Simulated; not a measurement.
# How many bands does the GW gap of GeH (chair monolayer) need?

How do accuracy and time trade against each other in G0W0 on GeH (chair monolayer)?

Calculated with an electronic-structure code; G0W0 on PBE, plane waves, PAW; PAW set soft_1.

## Step 1: The structure

The cell holds 4 atoms: 2 Ge and 2 H. Its edges and angles: a = 4.043 Å, b = 4.043 Å, c = 30.900 Å, α = 90.0°, β = 90.0°, γ = 120.0°. Vacuum lies along c.

The structure was relaxed with PBE-D3(BJ). The runs that relaxed it are not among those shown. The Coulomb interaction is cut off across the vacuum.

## Step 2: 260 empty bands, screening to 41 eV

Now the one-shot GW correction: screening in the RPA, then the self-energy of the levels asked for. This step takes PAW set soft_1 files.

Input file input.yaml:

```yaml
crystal:
  lattice:
    - [4.0431653282, 0.0, 0.0]
    - [-2.0215826641, 3.5014838859, 0.0]
    - [0.0, 0.0, 30.9]
  atoms:
    - { symbol: Ge, position: [0.3333333333, 0.6666666667, 0.5119965636] }
    - { symbol: Ge, position: [0.6666666667, 0.3333333333, 0.4880034364] }
    - { symbol: H, position: [0.3333333333, 0.6666666667, 0.562144579] }
    - { symbol: H, position: [0.6666666667, 0.3333333333, 0.437855421] }
  periodic: [true, true, false]
kpoints:
  mp_grid: { grid: [3, 3, 1] }
hamiltonian:
  xc: pbe
  pseudopotentials: { kind: paw, paw: { folder: soft_1 } }
scf:
  occupations: { method: fixed }
gw:
  n_empty_bands: 260
  ecut_chi: 41
  qp_bands: [v2, c2]
  qp_kpoints: band_edges
  screening: { model: contour_deformation }
```

The run is started by

```console
> dft run input.yaml --threads 4 --pin off --max-ram 17510MiB --backend cpu --events-out ev --progress --plain --runs-dir out
```

Numbers of over 12 decimals in the logs are rounded to 6 here.

The program printed:

```text
Engine: dft, aarch64-unknown-linux-gnu
Pseudopotentials: kind: paw
Pseudopotential: Ge, paw, valence charge 14, recommended cutoff 420 eV (normal), soft_1/Ge.paw
Pseudopotential: H, paw, valence charge 1, recommended cutoff 420 eV (normal), soft_1/H.paw
Functional definition: PBE
  parameter kappa = 0.804
  parameter beta = 0.066725
  exchange = pbe_x(kappa = kappa, mu = beta*pi^2/3)
  correlation = pbe_c(beta = beta)
Crystal: 4 atoms, lattice volume = 437.454 Å³
Basis set: ecut = 420 eV, 8575 PW (Γ)
Bands: 19, of which v1, the nominal top of the filled ones, is band 15 counted from 1 (14 counted from 0)
Symmetry: 12 space group operations
Space group: P-3m1 (ITA 164), of the structure as read, at distance tolerance 7.6e-5 Å
k-points: 3 of 9
Non-local potential: Ge, projectors of the file, l = 0: 2, l = 1: 2, l = 2: 3, l = 3: 1
Non-local potential: H, projectors of the file, l = 0: 2, l = 1: 1
PAW form: soft (Blöchl's): semilocal exchange-correlation on the pseudo side does not see the compensation charge
PAW one-centre angular grid: Ge, 590 points (default); XC on 64 Gauss nodes
PAW one-centre angular grid: H, 110 points (default); XC on 64 Gauss nodes
Initial density: superposition of atomic densities (neutral atoms: chi_scale 0, normalization atom)
Initial wavefunctions: pseudopotential atomic-orbital guess
Functional: x = pbe(κ = 0.804, μ = 0.219515), c = pbe(β = 0.066725)
SCF iter   1: F=—  HF=-8621.480678 eV  |F-HF|=—  |Δ(HF+E_count)|=         —  Δρ=2.26e-2  dr2=1.92e0  ethr=3.10e-3  ⟨swp⟩=6.3  Hψ=271  notcnv=0  defer=3
preconditioner: auto → none  [insulator: Δε(μ)=1.178 eV  Ē_g=9.593 eV  n_scr=16 (ndim 8)  ℏωp=5.6 eV  f_vac=0.792  ε∞_Penn≈1.3]
SCF iter   2: F=—  HF=-8620.996564 eV  |F-HF|=—  |Δ(HF+E_count)|=   4.84e-1  Δρ=8.85e-3  dr2=2.77e-1  ethr=3.10e-3  ⟨swp⟩=3.0  Hψ=108  notcnv=0  defer=3
SCF iter   3: F=—  HF=-8620.937677 eV  |F-HF|=—  |Δ(HF+E_count)|=   5.89e-2  Δρ=1.29e-3  dr2=6.68e-3  ethr=9.22e-4  ⟨swp⟩=4.0  Hψ=96  notcnv=0  defer=6
SCF iter   4: F=—  HF=-8620.935938 eV  |F-HF|=—  |Δ(HF+E_count)|=   1.74e-3  Δρ=5.15e-4  dr2=5.20e-4  ethr=2.23e-5  ⟨swp⟩=4.7  Hψ=125  notcnv=0  defer=5
SCF iter   5: F=—  HF=-8620.936036 eV  |F-HF|=—  |Δ(HF+E_count)|=   9.85e-5  Δρ=9.24e-5  dr2=1.86e-5  ethr=1.73e-6  ⟨swp⟩=2.7  Hψ=113  notcnv=0  defer=5
SCF iter   6: F=—  HF=-8620.936034 eV  |F-HF|=—  |Δ(HF+E_count)|=   1.97e-6  Δρ=2.25e-5  dr2=1.21e-6  ethr=6.20e-8  ⟨swp⟩=3.0  Hψ=108  notcnv=0  defer=5
SCF iter   7: F=-8620.936035 eV  HF=-8620.936035 eV  |F-HF|=2.65e-8  |Δ(HF+E_count)|=   6.23e-7  Δρ=2.72e-6  dr2=2.31e-8  ethr=3.33e-10  ⟨swp⟩=11.0  Hψ=309  notcnv=0
SCF 1 converged in 7 iterations: F = -8620.936035 eV  dr2 = 2.31e-8
  greatest PAW one-centre occupation: 0.998 electrons in one spin orbital (limit 2), on the Ge atom at site 1 (counted from 0), in its partial waves of l = 2
NSCF: frozen V_eff on 3 k-points
G₀W₀ screening: q 1/3
[... further progress lines ...]
NSCF: frozen V_eff on 1 k-points
SCF converged after 7 iterations
Free energy (F): -8620.936035 eV
Harris-Foulkes:  -8620.936035 eV  (|F-HF|=2.65e-8)
Internal energy: -8620.936035 eV  (E = F + TS)
E sigma→0 (E₀):  -8620.936035 eV
Fermi energy:    -4.802408 eV
--- Per-component energies (eV) ---
  E_band       = -670.007025
  E_kinetic    = 211.435919
  E_local      = -44083.484503  (includes V_loc(G=0)·N_el)
  E_nonlocal   = 439.640172
  E_hartree    = 21752.308104
  E_xc         = -159.485487
  E_vxc        = -151.122724  (∫ρ·V_xc dr)
  E_paw        = -4031.560023  (= ΣΔE_a)
  E_vpaw       = -591.095468  (= ΣTr[D̂ρ^β])
  E_aug_tail   = -0.001846  (compensation charges beyond the density's cutoff)
  E_ewald      = 17250.211629
  E_smearing   = -0.000000  (= −TS)
  E_closure    = -0.000000  (closes the sum)
  Σ components = -8620.936035   (vs F -8620.936035, Δ=0.00e0)
--- Band table (eV) ---
  k-point 0: bands = [... 11 lower, -11.0578, -7.3351, -4.8024, -4.8024, -3.7234, -1.0819, -0.6681, -0.6681]
  k-point 1: bands = [... 11 lower, -11.6612, -8.2740, -7.4763, -6.0458, -2.7266, -0.6314 (-0.6314°), -0.2346, 0.7346]
  k-point 2: bands = [... 11 lower, -13.2321, -8.0608, -7.8938, -7.8938, -0.5057, -0.2808, -0.2808, 2.0235]
  ° read free of the cell's end (the report's vacuum.weakly_bound_levels)
--- G₀W₀: contour deformation, 6 samples at zero and on the imaginary axis and 1 off it, 9 q-points, 260 empty bands' worth ---
  eigenvalues of the whole cell's RPA ε∞ on this k-mesh (on a slab, of 1 + 4πα/V) = 1.1167, 12.7842, 12.7842; static W/v taken at q = 0 is 0.342276
  bands read: the sum over 275 bands ends inside a degenerate multiplet in 2 slots, whose members it reads at an even weight; the widest, k=0: bands 275 to 276 (counted from 1) at 1/2 each
  gw.qp_kpoints: band_edges: 2 of 3 stored k-points solved, in 1 pass; an edge of the gap read off the rows below is read off those points alone
    valence top: of the k-points left out ik 2 came nearest to being solved in a further pass, in band 14 (counted from 1, as in the quasiparticle table): it holds the edge there only if its correction is more favourable than any solved in that band by at least 3.091 eV; those differ by 0.378 eV
    conduction bottom: of the k-points left out ik 2 came nearest to being solved in a further pass, in band 16 (counted from 1, as in the quasiparticle table): it holds the edge there only if its correction is more favourable than any solved in that band by at least 2.936 eV; those differ by 0.282 eV
    ik  band        ε_KS         Σx   Σc(E_QP)       V_xc       Z   E_QP_lin       E_QP  E_QP is
     0    14     -4.8024   -15.9138     1.9648   -13.9016  0.6819    -4.8499    -4.8497  root
     0    15     -4.8024   -15.9138     1.9648   -13.9016  0.6819    -4.8499    -4.8497  root
     0    16     -3.7234    -9.6294    -3.7088   -13.9437  0.6868    -3.0857    -3.1179  root
     0    17     -1.0819    -3.2045    -2.6637    -6.0480  0.7367    -0.8999    -0.9021  root
     1    14     -7.4763   -16.1348     3.0522   -12.6571  0.6641    -7.9166    -7.9018  root
     1    15     -6.0458   -15.4134     2.2185   -13.0719  0.6714    -6.1696    -6.1687  root
     1    16     -2.7266    -7.3909    -3.7618   -11.4764  0.6883    -2.3952    -2.4028  root
     1    17     -0.6314    -4.6091    -3.5349    -8.3877  0.6902    -0.3890    -0.3877  root
```

Wall time 23 s (4 threads of Arm Neoverse N1, shared host); peak memory 1.3 GiB; 83 s of CPU time.

Numbers from this step:

```
bands summed                                 : 275
plane waves in the screening matrix          : 261
q-points in the mesh                         : 9
G0W0 gap on the mesh                         : 1.732 eV
k of the valence top                         : 0, 0, 0
k of the conduction bottom                   : 0, 0, 0
starting gap on the mesh                     : 1.079 eV
Z at the valence top                         : 0.6819
Z at the conduction bottom                   : 0.6868
least direct G0W0 gap on the computed points : 1.732 eV
```

The gap on the mesh goes from 1.08 eV to 1.73 eV, a correction of +0.65 eV. Between the two edge states, bare exchange in place of the xc potential would open the gap by 6.33 eV, and correlation takes back 5.67 eV.

## Step 3: 645 empty bands, screening to 75 eV

Bands and screening cutoff are moved together, since each hides the error of the other.

input.yaml, as its differences from that of step 2:

```diff
@@ -18,5 +18,6 @@
   occupations: { method: fixed }
+  convergence: { dr2_threshold: 1.0e-10 }
 gw:
-  n_empty_bands: 260
-  ecut_chi: 41
+  n_empty_bands: 645
+  ecut_chi: 75.0
   qp_bands: [v2, c2]
```

The program printed:

```text
[...]
Crystal: 4 atoms, lattice volume = 437.454 Å³
Basis set: ecut = 420 eV, 8575 PW (Γ)
Bands: 19, of which v1, the nominal top of the filled ones, is band 15 counted from 1 (14 counted from 0)
[... 1 set-up line left out ...]
[...]
k-points: 3 of 9
[...]
SCF iter   1: F=—  HF=-8621.480678 eV  |F-HF|=—  |Δ(HF+E_count)|=         —  Δρ=2.26e-2  dr2=1.92e0  ethr=3.10e-3  ⟨swp⟩=6.3  Hψ=271  notcnv=0  defer=3
[...]
SCF iter   9: F=-8620.936035 eV  HF=-8620.936035 eV  |F-HF|=4.00e-11  |Δ(HF+E_count)|=   1.91e-9  Δρ=6.91e-8  dr2=1.99e-11  ethr=1.00e-12  ⟨swp⟩=11.0  Hψ=300  notcnv=0
SCF 1 converged in 9 iterations: F = -8620.936035 eV  dr2 = 1.99e-11
[...]
NSCF: frozen V_eff on 3 k-points
G₀W₀ screening: q 1/3
[... further progress lines ...]
[...]
SCF converged after 9 iterations
Free energy (F): -8620.936035 eV
[...]
Internal energy: -8620.936035 eV  (E = F + TS)
E sigma→0 (E₀):  -8620.936035 eV
Fermi energy:    -4.802616 eV
[...]
--- Band table (eV) ---
  k-point 0: bands = [... 11 lower, -11.0580, -7.3352, -4.8026, -4.8026, -3.7236, -1.0820, -0.6683, -0.6683]
  k-point 1: bands = [... 11 lower, -11.6614, -8.2742, -7.4765, -6.0460, -2.7267, -0.6316 (-0.6315°), -0.2347, 0.7345]
  k-point 2: bands = [... 11 lower, -13.2323, -8.0609, -7.8940, -7.8940, -0.5058, -0.2809, -0.2809, 2.0233]
  ° read free of the cell's end (the report's vacuum.weakly_bound_levels)
[...]
0    14     -4.8026   -15.9138     1.6580   -13.9016  0.6783    -5.1657    -5.1568  root
     0    15     -4.8026   -15.9138     1.6580   -13.9016  0.6783    -5.1657    -5.1568  root
     0    16     -3.7236    -9.6294    -3.9475   -13.9437  0.6846    -3.3472    -3.3567  root
     0    17     -1.0820    -3.2046    -2.7366    -6.0481  0.7364    -0.9743    -0.9750  root
     1    14     -7.4765   -16.1348     2.8331   -12.6572  0.6602    -8.1592    -8.1210  root
     1    15     -6.0460   -15.4134     1.9453   -13.0719  0.6687    -6.4534    -6.4422  root
     1    16     -2.7267    -7.3909    -3.9359   -11.4765  0.6875    -2.5759    -2.5771  root
     1    17     -0.6316    -4.6091    -3.6383    -8.3877  0.7159    -0.4907    -0.4913  root
```

Elapsed: 1.7 min, on 4 threads; peak memory 3.3 GiB.

Numbers from this step:

* bands summed: 660
* plane waves in the screening matrix: 613
* q-points in the mesh: 9
* G0W0 gap on the mesh: 1.800 eV
* k of the valence top: 0, 0, 0
* k of the conduction bottom: 0, 0, 0
* starting gap on the mesh: 1.079 eV
* Z at the valence top: 0.6783
* Z at the conduction bottom: 0.6846
* least direct G0W0 gap on the computed points: 1.800 eV

Against the run with 3×3×1 mesh, 260 empty bands, screening to 41 eV, PAW set soft_1 files, the gap moves by +0.07 eV.

## Step 4: Side by side

Times are wall times on 4 threads of Arm Neoverse N1, shared host, good to a factor of about two.

| mesh | files | frequency | bands summed | cutoff (eV) | start (eV) | G0W0 (eV) | time | host memory (GiB) |
| --- | --- | --- | --- | --- | --- | --- | --- | --- |
| 3×3×1 | PAW set soft_1 | contour deformation | 275 | 41 | 1.079 | 1.732 | 23 s | 1.3 |
| 3×3×1 | PAW set soft_1 | contour deformation | 660 | 75 | 1.079 | 1.800 | 1.7 min | 3.3 |

The parts of the quasiparticle energy at the two band edges (eV; QP = start + Σx + Σc − Vxc):

| run | edge | start | Σx | Σc | Vxc | Z | QP |
| --- | --- | --- | --- | --- | --- | --- | --- |
| 275 bands | valence top | -4.80 | -15.91 | 1.96 | -13.90 | 0.68 | -4.85 |
| 275 bands | conduction bottom | -3.72 | -9.63 | -3.71 | -13.94 | 0.69 | -3.12 |
| 660 bands | valence top | -4.80 | -15.91 | 1.66 | -13.90 | 0.68 | -5.16 |
| 660 bands | conduction bottom | -3.72 | -9.63 | -3.95 | -13.94 | 0.68 | -3.36 |

## Step 5: Results

| Property | Result |
| --- | --- |
| 275 bands, 41 eV | 1.732 eV |
| 660 bands, 75 eV | 1.800 eV |
| estimated limit in bands and cutoff | 1.85 eV |
| mesh and start | 3×3×1, PBE |

**Reading.** A line in one over the bands through the two rungs gives 1.85 eV, +0.05 eV from the top rung; with two points alone it is an unchecked estimate. The rungs stand 0.12 eV (275 bands) and 0.05 eV (660 bands) from it. From 275 to 660 bands the gap moves by +0.07 eV while the time grows 4.5-fold. Σc changes by −0.31 eV at the valence top and −0.24 eV at the conduction bottom, so the levels themselves move more than the gap between them. The mesh in the plane is coarse for a sheet; gap and any exciton binding can still move on denser ones. The many-body steps are scalar-relativistic: spin-orbit coupling is not in them.

[Paths, hosts, dates, memory and timing lines, banners, echoed tables and standing remarks are left out of the program output.]

[Logs are printed without paths, hosts, clocks, repeated set-up lines and the standing remarks that a program may print on its own settings, such as how far it seeks lower states.]

[Runs of the session that timed out or met a known fault of the program may be left out.]

[Cells called generated may have been cut or substituted from an entry of the Crystallography Open Database or the Materials Project.]

[Hosts, paths, dates, database ids (printed as entryN), source tags and the programs' standing remarks are cut or masked in the printed files.]
